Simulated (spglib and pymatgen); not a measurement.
HoAlNi in P-62m

Space group P-62m (No. 189); a = b = 6.883 Å, c = 3.863 Å, α = β = 90.00°, γ = 120.00°

| atom | site | symmetry | x | y | z |
|---|---|---|---|---|---|
| Ho | 3g | m2m | 0.4174 | 0.4174 | 0.5000 |
| Al | 3f | m2m | 0.0000 | 0.2338 | 0.0000 |
| Ni | 2c | -6.. | 0.3333 | 0.6667 | 0.0000 |
| Ni | 1b | -62m | 0.0000 | 0.0000 | 0.5000 |

### Question
List all atoms of the conventional cell.

### Answer
9 atoms, in fractional coordinates:

```csv
atom,x,y,z
Ho,0.0000,0.5826,0.5000
Ho,0.4174,0.4174,0.5000
Ho,0.5826,0.0000,0.5000
Al,0.0000,0.2338,0.0000
Al,0.2338,0.0000,0.0000
Al,0.7662,0.7662,0.0000
Ni,0.3333,0.6667,0.0000
Ni,0.6667,0.3333,0.0000
Ni,0.0000,0.0000,0.5000
```

The structure is the DFT-relaxed one (GGA, GGA+U or r2SCAN) of Materials Project entry mp-2909. (spglib and pymatgen; tolerance 0.01 Å.)
